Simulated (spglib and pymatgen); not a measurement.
Rb₂TlSbCl₆: one structure

Rb₂TlSbCl₆: cubic, a = 11.3901 Å, b = 11.3901 Å, c = 11.3901 Å, α = 90.00°, β = 90.00°, γ = 90.00°.

Compute d for (1 -1 2) and (-1 0 3) and their interplanar angle.

d(1 -1 2) = 4.650 Å, d(-1 0 3) = 3.602 Å, angle between normals 49.8°; both lie in the zone [-3 -5 -1].

Give the spacings of the planes (1 3 -2) and (-2 -1 3) and the angle between them.

d(1 3 -2) = 3.044 Å, d(-2 -1 3) = 3.044 Å, angle between normals 141.8°; both lie in the zone [715].

Compute d for (211) and (-1 3 1) and their interplanar angle.

d(211) = 4.650 Å, d(-1 3 1) = 3.434 Å, angle between normals 75.7°; both lie in the zone [-2 -3 7].

Structure: Materials Project mp-1114002, relaxed with DFT. By spglib and pymatgen, symprec 0.01 Å.
